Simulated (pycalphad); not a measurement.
Computed with pycalphad from the COST 507 light-alloy database (1999), at 1 atm. The data set is of 1999 and partly superseded. Diffusion is slow at the low end, where real alloys seldom reach equilibrium.

Molar enthalpy of Mg-0.4712Al-2.013Cu (wt.%) in equilibrium (SER reference):

```tsv
T (K)	H (kJ/mol)	phases
1050	30.34	liquid
1010	28.97	liquid
970	27.60	liquid
950	26.91	liquid
930	26.23	liquid
890	18.46	hcp + liquid
850	16.10	hcp + liquid
810	14.58	hcp + liquid
770	12.82	hcp + LAVES_C15 + liquid
750	12.12	hcp + LAVES_C15
730	11.52	hcp + LAVES_C15
690	10.33	hcp + LAVES_C15
650	9.16	hcp + LAVES_C15
610	8.02	hcp + LAVES_C15
570	6.89	hcp + LAVES_C15
530	5.78	hcp + LAVES_C15
490	4.69	hcp + LAVES_C15
450	3.61	hcp + LAVES_C15
410	2.55	hcp + LAVES_C15
370	1.51	hcp + LAVES_C15 + LAVES_C36
```

Cooling from 930 K to 750 K, across the freezing range, releases 14.1 kJ/mol, or 573 J/g. The slope is 34 J/(mol K) in the liquid and 30 J/(mol K) just below the solidus, where it includes any heat of precipitation. Liquidus 914 K, solidus 764 K. Changes were sought between steps of 20 K, so a narrower field can be missed.

Database names, with the compositions (at.%) that they take in these runs: LAVES_C15: Cu 43-46 Mg 33 Al 20-24; LAVES_C36: Cu 38 Mg 33 Al 29.
